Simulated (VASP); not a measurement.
# HfCoN2 with LDA + U: from relaxation to properties, part 7 of 8

Wanted: the relaxed cell of HfCoN2 and its properties. The cell is invented: it takes the structure of a Materials Project entry for HfTiN2 (space group 166 there), with some of its atoms replaced by other elements, volume scaled by an estimate. It may not be a known or stable phase. Left out of this account: 1 further run (optics: it ended just at its time limit, and its output was not read). The atoms of the start are displaced at random from the sites of a R-3m cell.

VASP 6.6.1, plane waves and PAW; the level of theory is named at each step.

Still holding for the runs below: The cell holds one magnetic atom, so no antiferromagnetic order fits into it. The valence top and the conduction bottom belong to opposite spins.

So far, gap on the k-mesh (eV): step 2 (rough relaxation of the start cell) 1.39; step 3 (full relaxation (LDA + U)) 1.52; step 4 (single point with fields (LDA + U)) 1.51; step 6 (total and projected DOS (LDA + U)) 1.37; step 7 (volume scan with LDA + U, volume scale 0.94) 1.50.

## 8. Volume scan with LDA + U, volume scale 0.96

Level of this step: LDA, DFT+U (Co d 6.2 eV, Hf d 7 eV), spin-polarised from a ferromagnetic start; plane waves and PAW (Hf_pv, Co, N); invented cell (VASP).

File INCAR:

```
SYSTEM = HfCoN2
PREC = Accurate
ENCUT = 520
EDIFF = 1E-06
NELM = 100
ISMEAR = -1
SIGMA = 0.05
LREAL = .FALSE.
ALGO = Normal
GGA = CA
NBANDS = 22
ISPIN = 2
MAGMOM = 0.055 2.699 0.099 0.099
LDAU = .TRUE.
LDAUTYPE = 2
LDAUL = 2 2 -1
LDAUU = 7 6.2 0
LDAUJ = 0 0 0
LDAUPRINT = 1
LASPH = .TRUE.
LMAXMIX = 4
LORBIT = 11
LWAVE = .FALSE.
LCHARG = .FALSE.
KPAR = 2
ISIF = 2
```

File POSCAR:

```
HfCoN2
1.0
    1.5851460519      0.9151844980      4.8220414385
   -1.5851460519      0.9151844980      4.8220414385
    0.0000000000     -1.8303689960      4.8220414385
Hf Co N
1 1 2
Direct
    0.5000000000      0.5000000000      0.5000000000
    0.0000000000      0.0000000000      0.0000000000
    0.7506245350      0.7506245350      0.7506245350
    0.2493754650      0.2493754650      0.2493754650
```

File KPOINTS:

```
Automatic mesh
0
Gamma
7 7 7
0 0 0
```

The projector-augmented-wave data sets are Hf_pv, Co and N (LDA family, release 64).

The run is started by

```
> mpirun -np 2 vasp_std
```

The log of the run:

```text
[... set-up lines as in an earlier step ...]
 entering main loop
       N       E                     dE             d eps       ncg     rms          rms(c)
DAV:   1     0.187993734495E+03    0.18799E+03   -0.14200E+04  3928   0.141E+03
DAV:   2    -0.221311196977E+02   -0.21012E+03   -0.19469E+03  4110   0.346E+02
DAV:   3    -0.390067393026E+02   -0.16876E+02   -0.16474E+02  4836   0.981E+01
DAV:   4    -0.393824978321E+02   -0.37576E+00   -0.37485E+00  4470   0.147E+01
DAV:   5    -0.393930733979E+02   -0.10576E-01   -0.10573E-01  5202   0.249E+00    0.661E+01
DAV:   6    -0.344672870701E+02    0.49258E+01   -0.68449E+01  5568   0.108E+02    0.527E+01
DAV:   7    -0.323266253862E+02    0.21407E+01   -0.46622E+01  4774   0.113E+02    0.475E+01
DAV:   8    -0.323282304968E+02   -0.16051E-02   -0.38864E+00  5340   0.248E+01    0.213E+01
DAV:   9    -0.324287183658E+02   -0.10049E+00   -0.61933E+00  5770   0.323E+01    0.530E+00
DAV:  10    -0.327474263033E+02   -0.31871E+00   -0.93825E-01  5574   0.829E+00    0.286E+00
DAV:  11    -0.328968424273E+02   -0.14942E+00   -0.17181E-01  5394   0.479E+00    0.137E+00
DAV:  12    -0.329450204621E+02   -0.48178E-01   -0.69423E-02  5882   0.280E+00    0.740E-01
DAV:  13    -0.329566364711E+02   -0.11616E-01   -0.25849E-02  6156   0.145E+00    0.379E-01
DAV:  14    -0.329718142607E+02   -0.15178E-01   -0.46140E-02  5524   0.149E+00    0.239E-01
DAV:  15    -0.329749766835E+02   -0.31624E-02   -0.80605E-03  5890   0.920E-01    0.172E-01
DAV:  16    -0.329763819818E+02   -0.14053E-02   -0.80469E-03  5264   0.648E-01    0.105E-01
DAV:  17    -0.329766971435E+02   -0.31516E-03   -0.18054E-03  5290   0.337E-01    0.523E-02
DAV:  18    -0.329767432764E+02   -0.46133E-04   -0.18780E-04  6076   0.136E-01    0.170E-02
DAV:  19    -0.329767597643E+02   -0.16488E-04   -0.12910E-04  5500   0.835E-02    0.157E-02
DAV:  20    -0.329767605440E+02   -0.77971E-06   -0.97591E-06  4436   0.226E-02
   1 F= -.32976761E+02 E0= -.32976761E+02  d E =-.130869E-07  mag=     3.0001
```

Elapsed: 3.2 min, on 2 MPI ranks of AMD EPYC 7R43, shared host; peak memory 0.44 GiB; 6.4 min of CPU time.

Parts of OUTCAR (step 8):

```text
   ENCUT  =  520.0 eV  38.22 Ry    6.18 a.u.   9.59  9.59  9.59*2*pi/ulx,y,z

   NELECT =      29.0000    total number of electrons

atom =   1  type =  1  l = 2

 onsite density matrix

spin component  1

  0.1543 -0.0000 -0.0000  0.0723  0.0000
 -0.0000  0.1749 -0.0000 -0.0000  0.0723
 -0.0000 -0.0000  0.0873 -0.0000 -0.0000
  0.0723 -0.0000 -0.0000  0.1749  0.0000
  0.0000  0.0723 -0.0000  0.0000  0.1543

spin component  2

  0.1484  0.0000 -0.0000  0.0643  0.0000
  0.0000  0.1676 -0.0000 -0.0000  0.0643
 -0.0000 -0.0000  0.0827 -0.0000 -0.0000
  0.0643 -0.0000 -0.0000  0.1676  0.0000
  0.0000  0.0643 -0.0000  0.0000  0.1484

 occupancies and eigenvectors

  o =  0.0827  v =  0.0000  0.0000  0.0000  0.0000  0.0000  0.0000  0.0000 -1.0000 -0.0000 -0.0000      0.0000  0.0000  0.0000  0.0000  0.0000  0.0000  0.0000  0.0000  0.0000  0.0000
  o =  0.0873  v =  0.0000  0.0000 -1.0000  0.0000 -0.0000  0.0000  0.0000  0.0000  0.0000  0.0000      0.0000  0.0000  0.0000  0.0000  0.0000  0.0000  0.0000  0.0000  0.0000  0.0000
  o =  0.0915  v =  0.0000 -0.6554 -0.0000  0.0000  0.7553  0.0000  0.0000  0.0000  0.0000  0.0000      0.0000  0.0000  0.0000  0.0000  0.0000  0.0000  0.0000  0.0000  0.0000  0.0000
  o =  0.0915  v = -0.7553  0.0000 -0.0000  0.6554  0.0000  0.0000  0.0000  0.0000  0.0000  0.0000      0.0000  0.0000  0.0000  0.0000  0.0000  0.0000  0.0000  0.0000  0.0000  0.0000
  o =  0.0930  v =  0.0000  0.0000  0.0000  0.0000  0.0000  0.0000 -0.6529 -0.0000 -0.0000  0.7574      0.0000  0.0000  0.0000  0.0000  0.0000  0.0000  0.0000  0.0000  0.0000  0.0000
  o =  0.0930  v =  0.0000  0.0000  0.0000  0.0000  0.0000 -0.7574  0.0000 -0.0000  0.6529  0.0000      0.0000  0.0000  0.0000  0.0000  0.0000  0.0000  0.0000  0.0000  0.0000  0.0000
  o =  0.2230  v =  0.0000  0.0000  0.0000  0.0000  0.0000  0.0000  0.7574 -0.0000  0.0000  0.6529      0.0000  0.0000  0.0000  0.0000  0.0000  0.0000  0.0000  0.0000  0.0000  0.0000
  o =  0.2230  v =  0.0000  0.0000  0.0000  0.0000  0.0000 -0.6529  0.0000  0.0000 -0.7574 -0.0000      0.0000  0.0000  0.0000  0.0000  0.0000  0.0000  0.0000  0.0000  0.0000  0.0000
  o =  0.2376  v =  0.0000  0.7553 -0.0000  0.0000  0.6554  0.0000  0.0000  0.0000  0.0000  0.0000      0.0000  0.0000  0.0000  0.0000  0.0000  0.0000  0.0000  0.0000  0.0000  0.0000
  o =  0.2376  v =  0.6554  0.0000 -0.0000  0.7553  0.0000  0.0000  0.0000  0.0000  0.0000  0.0000      0.0000  0.0000  0.0000  0.0000  0.0000  0.0000  0.0000  0.0000  0.0000  0.0000

atom =   2  type =  2  l = 2

 onsite density matrix

spin component  1

  0.9830 -0.0000 -0.0000  0.0284  0.0000
 -0.0000  1.0087 -0.0000  0.0000  0.0284
 -0.0000 -0.0000  0.9712  0.0000 -0.0000
  0.0284  0.0000  0.0000  1.0087 -0.0000
  0.0000  0.0284 -0.0000 -0.0000  0.9830

spin component  2

  0.5328 -0.0000 -0.0000 -0.3906 -0.0000
 -0.0000  0.5842  0.0000 -0.0000 -0.3906
 -0.0000  0.0000  0.0527  0.0000 -0.0000
 -0.3906 -0.0000  0.0000  0.5842  0.0000
 -0.0000 -0.3906 -0.0000  0.0000  0.5328

 occupancies and eigenvectors

  o =  0.0527  v =  0.0000  0.0000  0.0000  0.0000  0.0000  0.0000 -0.0000 -1.0000  0.0000 -0.0000      0.0000  0.0000  0.0000  0.0000  0.0000  0.0000  0.0000  0.0000  0.0000  0.0000
  o =  0.1671  v =  0.0000  0.0000  0.0000  0.0000  0.0000  0.0000  0.6835 -0.0000  0.0000  0.7300      0.0000  0.0000  0.0000  0.0000  0.0000  0.0000  0.0000  0.0000  0.0000  0.0000
  o =  0.1671  v =  0.0000  0.0000  0.0000  0.0000  0.0000 -0.7300  0.0000 -0.0000 -0.6835 -0.0000      0.0000  0.0000  0.0000  0.0000  0.0000  0.0000  0.0000  0.0000  0.0000  0.0000
  o =  0.9499  v =  0.0000  0.0000  0.0000  0.0000  0.0000  0.0000 -0.7300 -0.0000  0.0000  0.6835      0.0000  0.0000  0.0000  0.0000  0.0000  0.0000  0.0000  0.0000  0.0000  0.0000
  o =  0.9499  v =  0.0000  0.0000  0.0000  0.0000  0.0000  0.6835  0.0000 -0.0000 -0.7300 -0.0000      0.0000  0.0000  0.0000  0.0000  0.0000  0.0000  0.0000  0.0000  0.0000  0.0000
  o =  0.9647  v =  0.0000 -0.5426  0.0000 -0.0000  0.8400  0.0000  0.0000  0.0000  0.0000  0.0000      0.0000  0.0000  0.0000  0.0000  0.0000  0.0000  0.0000  0.0000  0.0000  0.0000
  o =  0.9647  v =  0.8400  0.0000 -0.0000 -0.5426 -0.0000  0.0000  0.0000  0.0000  0.0000  0.0000      0.0000  0.0000  0.0000  0.0000  0.0000  0.0000  0.0000  0.0000  0.0000  0.0000
  o =  0.9712  v = -0.0000  0.0000  1.0000  0.0000 -0.0000  0.0000  0.0000  0.0000  0.0000  0.0000      0.0000  0.0000  0.0000  0.0000  0.0000  0.0000  0.0000  0.0000  0.0000  0.0000
  o =  1.0271  v =  0.0000  0.8400 -0.0000  0.0000  0.5426  0.0000  0.0000  0.0000  0.0000  0.0000      0.0000  0.0000  0.0000  0.0000  0.0000  0.0000  0.0000  0.0000  0.0000  0.0000
  o =  1.0271  v = -0.5426  0.0000 -0.0000 -0.8400  0.0000  0.0000  0.0000  0.0000  0.0000  0.0000      0.0000  0.0000  0.0000  0.0000  0.0000  0.0000  0.0000  0.0000  0.0000  0.0000

 E-fermi :   8.1744

 spin component 1
 k-point     1 :       0.0000    0.0000    0.0000
  band No.  band energies     occupation
    ...
     12       5.0033      1.00000
     13       5.0033      1.00000
     14       6.6233      1.00000
     15       6.6233      1.00000
     16       6.9234      1.00000
     17      11.5585      0.00000
     18      11.8081      0.00000
     19      11.8081      0.00000
     20      12.9433      0.00000
     21      13.0502      0.00000
    ...

 k-point     2 :       0.1429    0.0000   -0.0000
  band No.  band energies     occupation
    ...
     12       4.1557      1.00000
     13       4.9823      1.00000
     14       5.6904      1.00000
     15       6.5210      1.00000
     16       7.3236      1.00000
     17      11.2243      0.00000
     18      12.3074      0.00000
     19      12.5366      0.00000
     20      12.9362      0.00000
     21      13.9877      0.00000
    ...

  Total        2.9291207      2.9291207      2.3679381      0.0000000     -0.0000000      0.0000000
  in kB      111.8118203    111.8118198     90.3900871      0.0000000     -0.0000000      0.0000000
  external PRESSURE =     104.6712424 kB  Pullay stress =       0.0000000 kB

 POSITION                                       TOTAL-FORCE (eV/Angst)
 -----------------------------------------------------------------------------------
      0.00000      0.00000      7.23306         0.000000      0.000000     -0.000000
      0.00000      0.00000      0.00000         0.000000      0.000000     -0.000000
      0.00000      0.00000     10.85863         0.000000      0.000000     -0.348468
      0.00000      0.00000      3.60750         0.000000     -0.000000      0.348468
 -----------------------------------------------------------------------------------
    total drift:                               -0.000000     -0.000000      0.000000

  FREE ENERGIE OF THE ION-ELECTRON SYSTEM (eV)
  ---------------------------------------------------
  free  energy   TOTEN  =       -32.9767605440 eV

  energy  without entropy=      -32.9767605310  energy(sigma->0) =      -32.97676054

 magnetization (x)
# of ion       s       p       d       tot
------------------------------------------
    1        0.008   0.021   0.030   0.059
    2        0.012   0.013   2.664   2.689
    3        0.015   0.091   0.000   0.105
    4        0.015   0.091   0.000   0.105
--------------------------------------------------
tot          0.049   0.215   2.694   2.959

[... 3 parts as in an earlier step ...]

[... 18 further parts left out ...]
```

Numbers from this step:

```
SCF cycles                                        : 20
free energy (TOTEN)                               : -32.98 eV
Fermi energy                                      : 8.174 eV
pressure                                          : 10.47 GPa
moment of the cell, from the last line of the log : 3.000 μB
valence top at k                                  : 0.1429, 0.1429, 0
least direct gap on the k-mesh, within one spin   : 2.250 eV
gap on the k-mesh                                 : 1.519 eV
```

Force by atom:

```tsv
atom	x (eV/Å)	y (eV/Å)	z (eV/Å)	size
Hf1	0.000	0.000	0.000	0.000
Co2	0.000	0.000	0.000	0.000
N3	0.000	0.000	-0.348	0.348
N4	0.000	0.000	0.348	0.348
```

The pressure falls from 16.44 to 10.47 GPa.

The run ends at a pressure of 10.47 GPa, with forces up to 0.35 eV/Å.

## 9. Volume scan with LDA + U, volume scale 0.98

INCAR is that of step 8.

File POSCAR:

```
HfCoN2
1.0
    1.5960784391      0.9214963147      4.8552979476
   -1.5960784391      0.9214963147      4.8552979476
    0.0000000000     -1.8429926293      4.8552979476
Hf Co N
1 1 2
Direct
    0.5000000000      0.5000000000      0.5000000000
    0.0000000000      0.0000000000      0.0000000000
    0.7506245350      0.7506245350      0.7506245350
    0.2493754650      0.2493754650      0.2493754650
```

KPOINTS is that of step 8.

The run is started by

```
> mpirun -np 2 vasp_std
```

The log of the run:

```text
[... set-up lines as in an earlier step ...]
 entering main loop
       N       E                     dE             d eps       ncg     rms          rms(c)
DAV:   1     0.187793238773E+03    0.18779E+03   -0.14256E+04  3928   0.141E+03
DAV:   2    -0.218477114196E+02   -0.20964E+03   -0.19424E+03  4142   0.345E+02
DAV:   3    -0.389850994689E+02   -0.17137E+02   -0.16681E+02  4858   0.979E+01
DAV:   4    -0.393798690219E+02   -0.39477E+00   -0.39387E+00  4500   0.149E+01
[...]
DAV:  18    -0.330195974807E+02   -0.57449E-04   -0.26678E-04  6114   0.137E-01    0.164E-02
DAV:  19    -0.330196141846E+02   -0.16704E-04   -0.19941E-04  5908   0.101E-01    0.824E-03
DAV:  20    -0.330196150989E+02   -0.91432E-06   -0.49663E-06  4036   0.182E-02
   1 F= -.33019615E+02 E0= -.33019615E+02  d E =-.123799E-07  mag=     3.0001
```

Elapsed: 3.1 min, on 2 MPI ranks; peak memory 0.44 GiB.

Parts of OUTCAR (step 9):

```text
  Total        1.4413358      1.4413358      1.1577042      0.0000000      0.0000000      0.0000000
  in kB       53.8965281     53.8965279     43.2905632      0.0000000      0.0000000      0.0000000
  external PRESSURE =      50.3612064 kB  Pullay stress =       0.0000000 kB

 POSITION                                       TOTAL-FORCE (eV/Angst)
 -----------------------------------------------------------------------------------
      0.00000      0.00000      7.28295        -0.000000     -0.000000      0.000000
      0.00000      0.00000      0.00000         0.000000     -0.000000      0.000000
      0.00000      0.00000     10.93352         0.000000     -0.000000     -0.173236
      0.00000      0.00000      3.63238         0.000000      0.000000      0.173236
 -----------------------------------------------------------------------------------
    total drift:                               -0.000000     -0.000000      0.000000

  FREE ENERGIE OF THE ION-ELECTRON SYSTEM (eV)
  ---------------------------------------------------
  free  energy   TOTEN  =       -33.0196150989 eV

  energy  without entropy=      -33.0196150865  energy(sigma->0) =      -33.01961509

 magnetization (x)
# of ion       s       p       d       tot
------------------------------------------
    1        0.008   0.020   0.029   0.057
    2        0.012   0.012   2.670   2.694
    3        0.014   0.088   0.000   0.102
    4        0.014   0.088   0.000   0.102
--------------------------------------------------
tot          0.049   0.208   2.699   2.956

[... 1 part as in an earlier step ...]

[... 2 further parts left out ...]
[key lines of the parts left out:]
E-fermi :   7.9486
```

The pressure falls from 10.47 to 5.04 GPa.

The run ends at a pressure of 5.04 GPa, with forces up to 0.17 eV/Å.

## 10. Volume scan with LDA + U, volume scale 1

INCAR is that of step 9.

File POSCAR:

```
HfCoN2
1.0
    1.6068630800      0.9277228300      4.8881050100
   -1.6068630800      0.9277228300      4.8881050100
    0.0000000000     -1.8554456600      4.8881050100
Hf Co N
1 1 2
Direct
    0.5000000000      0.5000000000      0.5000000000
    0.0000000000      0.0000000000      0.0000000000
    0.7506245350      0.7506245350      0.7506245350
    0.2493754650      0.2493754650      0.2493754650
```

KPOINTS is that of step 9.

The run is started by

```
> mpirun -np 2 vasp_std
```

The log of the run:

```text
[... set-up lines as in an earlier step ...]
 entering main loop
       N       E                     dE             d eps       ncg     rms          rms(c)
DAV:   1     0.191665093962E+03    0.19167E+03   -0.14233E+04  3880   0.141E+03
DAV:   2    -0.211941788526E+02   -0.21286E+03   -0.19711E+03  4186   0.348E+02
DAV:   3    -0.389353600754E+02   -0.17741E+02   -0.17295E+02  4808   0.998E+01
DAV:   4    -0.393544645262E+02   -0.41910E+00   -0.41800E+00  4552   0.154E+01
[...]
DAV:  19    -0.330343200569E+02   -0.34204E-04   -0.33041E-04  5986   0.133E-01    0.109E-02
DAV:  20    -0.330343219889E+02   -0.19320E-05   -0.21728E-05  5290   0.323E-02    0.434E-03
DAV:  21    -0.330343222006E+02   -0.21177E-06   -0.74892E-07  2728   0.123E-02
   1 F= -.33034322E+02 E0= -.33034322E+02  d E =-.119243E-07  mag=     3.0000
```

The job ended after 3.6 min (2 MPI ranks; peak memory 0.44 GiB; 7.2 min of CPU time).

From OUTCAR (step 10):

```text
  Total        0.0460818      0.0460818      0.0242488      0.0000000     -0.0000000      0.0000000
  in kB        1.6886930      1.6886930      0.8886127      0.0000000     -0.0000000      0.0000000
  external PRESSURE =       1.4219996 kB  Pullay stress =       0.0000000 kB

 POSITION                                       TOTAL-FORCE (eV/Angst)
 -----------------------------------------------------------------------------------
      0.00000      0.00000      7.33216        -0.000000      0.000000      0.000000
      0.00000      0.00000      0.00000         0.000000      0.000000      0.000000
      0.00000      0.00000     11.00739         0.000000      0.000000     -0.010649
      0.00000      0.00000      3.65692         0.000000     -0.000000      0.010649
 -----------------------------------------------------------------------------------
    total drift:                               -0.000000     -0.000000      0.000000

  FREE ENERGIE OF THE ION-ELECTRON SYSTEM (eV)
  ---------------------------------------------------
  free  energy   TOTEN  =       -33.0343222006 eV

  energy  without entropy=      -33.0343221887  energy(sigma->0) =      -33.03432219

[... 3 parts as in an earlier step ...]

[... 1 further part left out ...]
[key lines of the parts left out:]
E-fermi :   7.7325
```

The pressure falls from 5.04 to 0.14 GPa.

The run ends at a pressure of 0.14 GPa, with forces up to 0.011 eV/Å.

## 11. Volume scan with LDA + U, volume scale 1.02

INCAR is that of step 10.

File POSCAR:

```
HfCoN2
1.0
    1.6175048675      0.9338668689      4.9204775098
   -1.6175048675      0.9338668689      4.9204775098
    0.0000000000     -1.8677337377      4.9204775098
Hf Co N
1 1 2
Direct
    0.5000000000      0.5000000000      0.5000000000
    0.0000000000      0.0000000000      0.0000000000
    0.7506245350      0.7506245350      0.7506245350
    0.2493754650      0.2493754650      0.2493754650
```

KPOINTS is that of step 10.

The run is started by

```
> mpirun -np 2 vasp_std
```

The log of the run:

```text
[... set-up lines as in an earlier step ...]
 entering main loop
       N       E                     dE             d eps       ncg     rms          rms(c)
DAV:   1     0.188389354660E+03    0.18839E+03   -0.14165E+04  3912   0.139E+03
DAV:   2    -0.212995984133E+02   -0.20969E+03   -0.19467E+03  4176   0.347E+02
DAV:   3    -0.388920604746E+02   -0.17592E+02   -0.17151E+02  4812   0.987E+01
DAV:   4    -0.393095068870E+02   -0.41745E+00   -0.41654E+00  4536   0.153E+01
[...]
DAV:  21    -0.330236241533E+02   -0.39118E-06   -0.53184E-05  6038   0.630E-02    0.926E-03
DAV:  22    -0.330236268574E+02   -0.27041E-05   -0.65132E-06  3980   0.268E-02    0.696E-03
DAV:  23    -0.330236269637E+02   -0.10630E-06   -0.74189E-07  2516   0.970E-03
   1 F= -.33023627E+02 E0= -.33023627E+02  d E =-.117576E-07  mag=     3.0000
```

The job ended after 4.4 min (2 MPI ranks; peak memory 0.46 GiB).

OUTCAR, selected parts (step 11):

```text
  Total       -1.2670545     -1.2670545     -1.0416819      0.0000000     -0.0000000      0.0000000
  in kB      -45.5215251    -45.5215249    -37.4245559      0.0000000     -0.0000000      0.0000000
  external PRESSURE =     -42.8225353 kB  Pullay stress =       0.0000000 kB

 POSITION                                       TOTAL-FORCE (eV/Angst)
 -----------------------------------------------------------------------------------
      0.00000      0.00000      7.38072        -0.000000     -0.000000     -0.000000
      0.00000      0.00000      0.00000         0.000000     -0.000000     -0.000000
      0.00000      0.00000     11.08029         0.000000      0.000000      0.139967
      0.00000      0.00000      3.68114         0.000000     -0.000000     -0.139967
 -----------------------------------------------------------------------------------
    total drift:                               -0.000000     -0.000000      0.000000

  FREE ENERGIE OF THE ION-ELECTRON SYSTEM (eV)
  ---------------------------------------------------
  free  energy   TOTEN  =       -33.0236269637 eV

  energy  without entropy=      -33.0236269519  energy(sigma->0) =      -33.02362696

 magnetization (x)
# of ion       s       p       d       tot
------------------------------------------
    1        0.007   0.018   0.028   0.053
    2        0.012   0.012   2.680   2.704
    3        0.014   0.083   0.000   0.097
    4        0.014   0.083   0.000   0.097
--------------------------------------------------
tot          0.047   0.196   2.708   2.951

[... 1 part as in an earlier step ...]

[... 2 further parts left out ...]
[key lines of the parts left out:]
E-fermi :   7.5246
```

The pressure falls from 0.14 to -4.28 GPa, so it vanishes between these two volumes.

[end of part 7 of 8]

[Lines on the potential files, build, host, timing and source positions are cut from VASP's logs without a mark.]

[Logs are printed without paths, hosts, clocks, repeated set-up lines and the standing remarks that a program may print on its own settings, such as how far it seeks lower states.]

[Hosts, paths, dates, database ids (printed as entryN), source tags and the programs' standing remarks are cut or masked in the printed files.]

[A measured line is paired with the nearest computed mode of its activity, which favours agreement.]

[In band tables of VASP the shares of atoms and orbitals are scaled to a sum of 1 inside the atoms' spheres.]
